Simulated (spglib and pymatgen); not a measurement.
Zr2CoNi in Amm2

Space group Amm2 (No. 38); a = 4.067 Å, b = 3.248 Å, c = 9.835 Å, α = β = γ = 90.00°

| atom | site | symmetry | x | y | z |
|---|---|---|---|---|---|
| Zr | 2a | mm2 | 0.0000 | 0.0000 | 0.8593 |
| Zr | 2b | mm2 | 0.5000 | 0.5000 | 0.6378 |
| Co | 2a | mm2 | 0.0000 | 0.0000 | 0.5860 |
| Ni | 2b | mm2 | 0.5000 | 0.5000 | 0.9168 |

Task: Do the factor-group analysis of the Γ-point phonons.

Result: Point group mm2, 4 atoms in the primitive cell, 12 modes. Γ = 4A1 + 4B1 + 4B2. Acoustic: A1 + B1 + B2. IR active: 3A1 + 3B1 + 3B2. Raman active: 3A1 + 3B1 + 3B2. Silent: none. (Labels as in phonopy's character tables, standard setting.)

Task: Can this crystal be polar, piezoelectric or chiral, and how many independent tensor components has it?

Result: 
- Point group = mm2
- Centre of inversion = no
- Chiral (Sohncke) group = no
- Spontaneous polarisation = allowed, components z
- Dielectric tensor = 3 independent; non-zero ε11, ε22, ε33
- Piezoelectric tensor = 5 independent; non-zero d15, d24, d31, d32, d33
- Elastic tensor = 9 independent; non-zero C11, C12, C13, C22, C23, C33, C44, C55, C66

(Cartesian frame: a along x, b in the xy plane; Voigt indices.)

Structure: Materials Project mp-1215600, relaxed with DFT. By spglib and pymatgen, symprec 0.01 Å.
